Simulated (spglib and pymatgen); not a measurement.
A powder of Cs₂KPbF₆ is cubic.

Simulated powder pattern, Mo Kα, λ = 0.71073 Å (kinematic, ideal powder, no thermal factors, no anomalous dispersion; the 18 strongest lines at most, above 1 %, up to 2θ = 45°):

```json
[
 {"2θ (°)": "7.26", "I/Imax (%)": "28"},
 {"2θ (°)": "11.86", "I/Imax (%)": "100"},
 {"2θ (°)": "13.92", "I/Imax (%)": "16"},
 {"2θ (°)": "16.81", "I/Imax (%)": "37"},
 {"2θ (°)": "18.33", "I/Imax (%)": "6.6"},
 {"2θ (°)": "20.62", "I/Imax (%)": "48"},
 {"2θ (°)": "21.89", "I/Imax (%)": "8.3"},
 {"2θ (°)": "23.85", "I/Imax (%)": "27"},
 {"2θ (°)": "24.96", "I/Imax (%)": "8.6"},
 {"2θ (°)": "26.72", "I/Imax (%)": "24"},
 {"2θ (°)": "29.32", "I/Imax (%)": "9.2"},
 {"2θ (°)": "30.25", "I/Imax (%)": "5.1"},
 {"2θ (°)": "31.73", "I/Imax (%)": "29"},
 {"2θ (°)": "36.12", "I/Imax (%)": "14"},
 {"2θ (°)": "38.15", "I/Imax (%)": "11"},
 {"2θ (°)": "40.08", "I/Imax (%)": "7.0"},
 {"2θ (°)": "41.95", "I/Imax (%)": "8.2"},
 {"2θ (°)": "43.75", "I/Imax (%)": "15"}
]
```

Problem. What lattice and cell parameters give these lines?

Solution. Centring F, a = 9.7270 Å, b = 9.7270 Å, c = 9.7270 Å, α = 90.00°, β = 90.00°, γ = 90.00°. Lines: 7.26° (111), 11.86° (220), 13.92° (311), 16.81° (400), 18.33° (331), 20.62° (422), 21.89° (511)+(333), 23.85° (440), 24.96° (531), 26.72° (620), 29.32° (444), 30.25° (551)+(711), 31.73° (642), 36.12° (822)+(660), 38.15° (840), 40.08° (664), 41.95° (844), 43.75° (862)+(10 2 0). The structure behind the pattern has space group Fm-3m (No. 225); the lines alone need not fix it.

Coordinates from mp-989585 of the Materials Project (computed, not measured). (spglib and pymatgen; tolerance 0.01 Å.)
